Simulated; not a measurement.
The program is run on CuAu (P4/mmm, 2 atoms in the cell), and the run fails. The aim is a self-consistent single point with DFT, LDA (PW92), plane waves, default PAW files made with PBE.

Cell that was meant: a = 2.8752 Å, b = 2.8752 Å, c = 3.6124 Å, α = 90.00°, β = 90.00°, γ = 90.00°.

Part of the input:

Input for the program:
```yaml
  atoms:
    - { symbol: Cu, position: [0.50000000, 0.50000000, 0.50000000] }
    - { symbol: Au, position: [0.00000000, 0.00000000, 0.00000000] }
    - { symbol: Cu, position: [0.49773900, 0.43194800, 0.37263900] }
kpoints:
  mp_grid:
    grid: [9, 9, 7]
```

Output, abridged:

```
SCF iter   1: F=—  HF=-24097.741405 eV  |F-HF|=—  |Δ(HF+E_count)|=         —  Δρ=1.63e0  dr2=1.06e3  ethr=1.77e-3  ⟨swp⟩=21.1  Hψ=114432  notcnv=0
all-band conjugate gradients solve this SCF's bands
preconditioner: auto → LDOS
SCF iter   2: F=—  HF=-23932.076286 eV  |F-HF|=—  |Δ(HF+E_count)|=    1.66e2  Δρ=9.23e-1  dr2=1.88e2  ethr=1.77e-3  ⟨swp⟩=17.4  Hψ=99931  notcnv=0  defer=769
   [... lines left out ...]
SCF iter   9: F=—  HF=-23843.702197 eV  |F-HF|=—  |Δ(HF+E_count)|=   1.12e-4  Δρ=2.30e-4  dr2=1.55e-5  ethr=1.46e-7  ⟨swp⟩=5.4  Hψ=30833  notcnv=0  defer=269
SCF iter  10: F=—  HF=-23843.702199 eV  |F-HF|=—  |Δ(HF+E_count)|=   1.49e-6  Δρ=5.37e-5  dr2=4.55e-7  ethr=2.71e-8  ⟨swp⟩=4.1  Hψ=23041  notcnv=0  defer=269
SCF iter  11: F=-23843.702200 eV  HF=-23843.702200 eV  |F-HF|=1.78e-8  |Δ(HF+E_count)|=   9.13e-7  Δρ=1.65e-5  dr2=4.34e-8  ethr=1.75e-10  ⟨swp⟩=31.2  Hψ=141213  notcnv=0
Error: refused after 11 iterations: one_centre_occupation = 2.03e0 (threshold 2.00e0); read on the Cu atom at site 2 (counted from 0), in its partial waves of l = 1. The loop had accepted its state. The figure is how many electrons the atom's PAW partial-wave expansion lays in one spin orbital inside its sphere. Of a state that the partial waves describe, at an atom whose sphere does not reach far into another's, it is at most what a level can hold: about one, and more with the corrected tetrahedra; the threshold leaves room over one. Most likely the run has filled a ghost state, a level that the dataset's projectors bind and the atom lacks (a dataset that is sound under one [...]
```

Question: What caused this, and what should be changed?

Answer: The fault is one atom entered twice. Two nuclei at or near one point give a huge ion-ion repulsion and overlapping cores, and the electron count is too high as well. To fix it, remove the duplicate atom. The run ended without a result after 11 iterations.

An input that runs soundly differs in these lines (not the only fix; some lines may just follow from the change or write a value another way):
```diff
-    - { symbol: Cu, position: [0.49773900, 0.43194800, 0.37263900] }
```

With that input, the run converged in 7 iterations: free energy E − TS (on the zero of these files) -19420.6943 eV; Fermi level (on the code's own zero) 17.91 eV; pressure -12.18 GPa (DFT, LDA (PW92), plane waves, default PAW files made with PBE).

On the sound input: the starting cell comes from a database of computed structures (which also holds hypothetical and non-ambient phases and stackings), without a prior relaxation at this level. Its lattice was rescaled by a random factor within 2.5 % of one. Spin-orbit coupling is off. Spin polarisation is off. With a pressure of about -12 GPa the cell is away from its equilibrium volume at this level. The program's pressure includes its estimate of the finite-basis (Pulay) stress.
